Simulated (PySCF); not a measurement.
Gas-phase reaction: 2 GaH3.NH3 + 4 CO → 2 GaNH2 + C4H8 (isobutene) + 4 O

Method: PySCF energies plus ideal-gas RRHO corrections (1 bar). † marks an energy on the PBE0/def2-TZVP geometry and frequencies; other levels use their own. 6-31G* has spherical d functions here. Open shells (unrestricted): O (multiplicity 3, electronic degeneracy 9); the rest are closed-shell singlets. Spin-orbit splitting is ignored; it lowers the true energy and changes the entropy of O. B3LYP is the form with VWN-RPA correlation. Ga: all electrons, no relativistic terms. Adducts (GaH3.NH3) have no counterpoise correction, and HF, PBE, BLYP, B3LYP and PBE0 lack dispersion. GaH3.NH3, GaNH2: computed as isolated molecules; such fragments, hydroxides, amides, oligomers or adducts are transient or little studied in the gas. The harmonic model lacks anharmonicity and excited electronic states, which grow with temperature; levels with a mode under 35 cm⁻¹ are left out. Internal rotation in C4H8 (isobutene) is treated as a harmonic vibration of one conformer, which makes the entropy rough. Soft modes under 120 cm⁻¹ make the harmonic entropy rough for GaH3.NH3.

```csv
level,"ΔE electronic, kJ","ΔH°(298 K), kJ","ΔS°(298 K), J/K","ΔG°(2500 K), kJ"
B3LYP/6-31G*,1432,1476,81,1271
BLYP/def2-TZVP†,1556,1597,82,1388
HF/def2-TZVP†,885,926,82,717
M06-2X/def2-TZVP†,1525,1566,82,1356
r2SCAN/def2-TZVP†,1489,1530,82,1321
ωB97M-V/def2-TZVP†,1567,1608,82,1399
```
ΔH° is lowest at HF/def2-TZVP† and highest at ωB97M-V/def2-TZVP†. No reference value is set beside these.
